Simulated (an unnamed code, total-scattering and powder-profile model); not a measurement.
**RbFe: reading the sample from its peak shapes and positions**

Space group Pm-3m (no. 221), a = 4.2666 Å.

```
site  atom    x    y    z
  1a    Rb    0    0    0
  1b    Fe  1/2  1/2  1/2
```

The structure is made up (other elements in a known structure type) and was relaxed with DFT (PBE) in that symmetry; it need not be stable.

Simulated profile: kinematic lines, pseudo-Voigt shape with a Gaussian part from the instrument and a Lorentzian part 0.9λ/(D cos θ) + 4ε tan θ from the sample; no absorption or asymmetry.

Set-up: Mo Kα1+Kα2 X-rays, λ = 0.709319 Å (Kα1); 2° to 60° in steps of 0.013°; instrument width H² = U tan²θ + V tan θ + W with U = 0.0123, V = -0.00101, W = 0.0109 deg²; strongest peak 10000 counts, Poisson noise, background 5 % of it at low angle.

Reference scan (large, strain-free, randomly oriented crystallites), peaks as picked:

```
2θ (°)  height  FWHM (°)
 9.563     4.4     0.132
13.514   100.0     0.146
16.561     1.4     0.189
19.137    16.8     0.177
21.432     1.8     0.132
23.495    35.8     0.113
23.642    17.5     0.053
27.202    10.9     0.114
27.355     5.6     0.074
28.878     1.1     0.120
30.482    14.2     0.110
30.667     7.1     0.086
31.993     0.6     0.115
33.471     3.6     0.110
33.661     1.8     0.092
34.867     0.6     0.139
36.241    15.7     0.109
36.474     7.7     0.102
38.831     1.5     0.116
39.061     0.7     0.116
40.090     0.8     0.104
41.301     6.5     0.116
41.572     3.2     0.108
43.632     3.4     0.116
```

Second sample, same set-up:

```csv
2θ (°),height,FWHM (°)
9.557,4.7,0.133
13.515,100.0,0.154
16.595,1.2,0.180
19.145,16.2,0.190
21.419,1.7,0.180
23.499,33.5,0.140
27.204,9.8,0.135
27.350,5.3,0.063
28.863,1.0,0.163
30.477,12.5,0.134
30.666,6.8,0.068
32.011,0.6,0.118
33.467,2.9,0.142
33.677,1.6,0.079
34.891,0.5,0.162
36.240,13.0,0.133
36.467,6.9,0.081
38.859,1.1,0.165
40.065,0.6,0.165
41.298,5.5,0.138
41.549,2.8,0.091
43.642,2.7,0.165
43.910,1.6,0.090
45.905,2.2,0.149
```

Picked widths are read at half the prominence, so those of peaks with close neighbours or at the end of the range are artefacts.

With this source every line has a Kα2 partner of half the height 0.693° tan θ higher; where the pair is resolved both are picked and the widths read narrow. Widths of the Kα1 components of isolated lines, as a doublet fit would give them without noise (reference, second sample): 100 0.104° and 0.110°, 110 0.105° and 0.112°, 200 0.105° and 0.116°, 210 0.106° and 0.117°, 211 0.106° and 0.119°, 220 0.107° and 0.122°, 310 0.107° and 0.125°, 222 0.108° and 0.127°, 321 0.109° and 0.130°, 411+330 0.111° and 0.135°, 420 0.112° and 0.138°, 332 0.113° and 0.140°.

Q: Name the cause of the difference and estimate its size.

The peaks are wider. Take the Kα1 widths H, against H₀ of the reference:

| hkl | 2θ (°) | H (°) | H₀ (°) | β cos θ (10⁻³) | 4 sin θ |
| --- | --- | --- | --- | --- | --- |
| 100 | 9.54 | 0.110 | 0.104 | 0.173 | 0.332 |
| 110 | 13.50 | 0.112 | 0.105 | 0.242 | 0.470 |
| 200 | 19.14 | 0.116 | 0.105 | 0.342 | 0.665 |
| 210 | 21.42 | 0.117 | 0.106 | 0.381 | 0.743 |
| 211 | 23.50 | 0.119 | 0.106 | 0.420 | 0.814 |
| 220 | 27.20 | 0.122 | 0.107 | 0.481 | 0.940 |
| 310 | 30.48 | 0.125 | 0.107 | 0.539 | 1.051 |
| 222 | 33.47 | 0.127 | 0.108 | 0.591 | 1.152 |
| 321 | 36.24 | 0.130 | 0.109 | 0.638 | 1.244 |
| 411+330 | 41.30 | 0.135 | 0.111 | 0.720 | 1.411 |
| 420 | 43.65 | 0.138 | 0.112 | 0.760 | 1.487 |
| 332 | 45.90 | 0.140 | 0.113 | 0.797 | 1.560 |

With β = H − H₀²/H in radians, a Williamson–Hall line β cos θ = 0.9λ/D + 4ε sin θ has intercept 0.002×10⁻³ and slope 0.510×10⁻³, so no size broadening shows and ε ≈ 0.0005.

The simulation used microstrain 0.0005.

Measured cost: 4.3 s on 4 threads of Arm Neoverse V2, shared host (unnamed code, cell relaxation, PBE, spin-polarised, RbFe, 2 atoms, k-mesh 6×6×6, cutoff 420 eV).

[Logs are printed without paths, hosts, clocks, repeated set-up lines and the standing remarks that a program may print on its own settings, such as how far it seeks lower states.]

[A formula made up here can match a known compound.]
